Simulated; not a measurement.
A run for the program: R-PBE/def2-TZVPP on CH4O2Pb (SMILES C[O][Pb][OH]), a point of a torsion scan. Elements past Kr take the def2 small-core potentials; no spin–orbit coupling.

Input for the program:
```yaml
crystal:
  periodic: [false, false, false]
  atoms:
    - {symbol: C, position_ang: [-1.45669026, 0.23988138, 0.61955239]}
    - {symbol: O, position_ang: [-0.38481020, 0.68011515, -0.13752582]}
    - {symbol: Pb, position_ang: [1.04208343, 0.23125614, -1.58910806]}
    - {symbol: O, position_ang: [0.70534882, -1.77599525, -2.15250021]}
    - {symbol: H, position_ang: [-2.36630573, 0.78210763, 0.33029241]}
    - {symbol: H, position_ang: [-1.26558355, 0.43646529, 1.68238195]}
    - {symbol: H, position_ang: [-1.64254634, -0.83448318, 0.49453677]}
    - {symbol: H, position_ang: [0.04479329, -2.38290460, -1.83308186]}
basis:
  gaussian:
    orbitals: def2-TZVPP
hamiltonian:
  xc: {name: PBE}
scf: {lower_state_search: off}
```

The head of its log:

```
WARN dft: RAYON_NUM_THREADS=1 ignored (pool sized by the plan → 1); use --threads N
Functional definition: PBE
these checks for a lower state are left out or cut short: stability, starts, cluster_reference, orbital_swaps, neighbouring_geometries, increment
integrals: 0.10 GiB planned
1100 factors; their error is unknown
mean field: 0.73 GiB planned
mean field evaluation 1: about -10423.3696 eV, gradient 1.0e2 eV
mean field evaluation 2: about -10160.4358 eV, gradient 2.8e2 eV
```

Give the final energy of this run.

-383.7678 hartree.
